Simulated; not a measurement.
Potential energy curve for SMILES C#C. The C1–H4 bond (C1 also carries C; H4 carries nothing else) is varied alone, starting from the PBE0/def2-TZVP optimised geometry.

Levels: RKS-PBE = restricted PBE/cc-pVTZ; RKS-B3LYP = restricted B3LYP/cc-pVTZ; UKS-PBE = unnamed code with unrestricted PBE/cc-pVTZ; UKS-B3LYP = unrestricted B3LYP/cc-pVTZ run with an electronic-structure code; UCCSD(T) = CCSD(T) on UHF/cc-pVTZ, frozen core; NEVPT2 = SC NEVPT2 on CASSCF(10,10)/cc-pVTZ, frozen core; MRCISD+Q = FIC MRCISD+Q on CASSCF(10,10)/cc-pVTZ, frozen core.

Cost and agreement with MRCISD+Q over the 22 points of the scan, with MRCISD+Q as yardstick. Costs are rough ratios of core time on shared cores, each with its mean field (Kohn-Sham runs search longer for lower solutions than correlated ones do); the miss is the largest difference from MRCISD+Q of the curve after the mean shift, in kJ/mol.

Question: Which of them comes closest to MRCISD+Q within 6 times the cost of the cheapest?

Answer: UKS-PBE, 9.6 kJ/mol off at most.

```json
[
 {"level": "RKS-PBE", "relative cost": "1", "largest difference": "127.9"},
 {"level": "RKS-B3LYP", "relative cost": "1", "largest difference": "172.2"},
 {"level": "UKS-PBE", "relative cost": "2", "largest difference": "9.6"},
 {"level": "UKS-B3LYP", "relative cost": "2", "largest difference": "19.5"},
 {"level": "UCCSD(T)", "relative cost": "10", "largest difference": "19.9"},
 {"level": "NEVPT2", "relative cost": "10", "largest difference": "5.7"}
]
```

Costs within a factor of two of each other count as equal.

The restricted form behind RKS-PBE, RKS-B3LYP keeps the bonding electrons paired and can't separate into open-shell fragments. The unrestricted determinant behind UKS-PBE, UKS-B3LYP is spin-contaminated at 2.12 to 3.71 Å (<S²> up to 1.0, against 0.00 for a pure singlet). The unrestricted determinant behind UCCSD(T) is spin-contaminated at 1.61 to 3.71 Å (<S²> up to 1.3, against 0.00 for a pure singlet).
